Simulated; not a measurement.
Molecule: NaH (charge 0, singlet). SMILES: [NaH]
Geometry: optimised at B3LYP-D3(BJ)/def2-TZVP.

Parts of the frozen-core correlation energy in def2-QZVPPD (hartree). Frozen orbitals: 5; correlated occupied orbitals by spin: 1 and 1; virtual: 85 and 85. Spin-orbit coupling is left out. No relativistic terms.

| term | value |
|---|---|
| reference (HF) | -162.39286 |
| MP2 opposite-spin | -0.02873 |
| MP2 same-spin | 0.00000 |
| CCSD correlation | -0.03740 |
| (T) | 0.00000 |
| T1 diagnostic | 0.017 |
| largest doubles amplitude | 0.048 |
